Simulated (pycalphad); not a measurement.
Computed with pycalphad from the COST 507 light-alloy database (1999), at 1 atm. These are 1990s assessments: newer ones move some temperatures and phases. Amounts are mole fractions of atoms. Kinetics are ignored, which matters at the lower temperatures.

Give the equilibrium state of Ti-14.88Fe (wt.%) at 317 °C.

hcp, fraction 0.739, with <0.01 Fe wt.%; FETI, fraction 0.261, with 53.8 Fe wt.%.

Give the equilibrium state of Ti-14.88Fe (wt.%) at 1317 °C.

bcc, fraction 0.509, with 10.5 Fe wt.%; liquid, fraction 0.491, with 19.4 Fe wt.%.

Database names, with the compositions (at.%) that they take in these runs: FETI: Ti 50 Fe 50.
